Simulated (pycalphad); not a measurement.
# Freezing of Mg-Al-Cu alloys with rising Al

Source of the numbers: pycalphad with the COST 507 light-alloy database (1999); pressure 1 atm. These are 1990s assessments: newer ones move some temperatures and phases. Amounts are mole fractions of atoms.

Scheil-Gulliver runs (no diffusion in the solid, steps of 2 K) beside full equilibrium.

```tsv
alloy	liquidus (°C)	Scheil, half solid (°C)	Scheil, 80 % solid (°C)	Scheil, invariant end (°C)	liquid left at that end	equilibrium solidus (°C)
Mg-0.4296Al-12.67Cu (wt.%)	602	550	at the invariant end	481	0.31	481
Mg-0.6442Al-12.67Cu (wt.%)	___	550	at the invariant end	481	___	481
Mg-1.288Al-12.66Cu (wt.%)	599	547	at the invariant end	481	0.21	481
Mg-1.716Al-12.65Cu (wt.%)	597	545	495	481	0.16	481
```

Problem. Some entries are withheld; supply them.

Solution. 
- Mg-0.6442Al-12.67Cu (wt.%), liquidus (°C): 601
- Mg-0.6442Al-12.67Cu (wt.%), liquid left at that end: 0.28
